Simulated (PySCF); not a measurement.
A structure optimised at B3LYP-D3(BJ)/def2-SVP, used in a PySCF frequency run:

```
Ge
O 1 1.7931
H 2 0.9659 1 113.36
H 1 1.5372 2 105.05 3 160.73
H 1 1.5455 4 112.01 2 121.11
C 1 2.0154 4 109.32 5 120.65
O 6 1.2050 1 120.71 4 -72.15
H 6 1.1278 7 121.10 1 -179.27
```

Question: Write its SMILES and formula.

Answer: O=[CH][GeH2][OH], CH₄GeO₂

Question: What are its rotational constants (standard atomic weights)?

Answer: 14.069, 2.7203, 2.3691 GHz
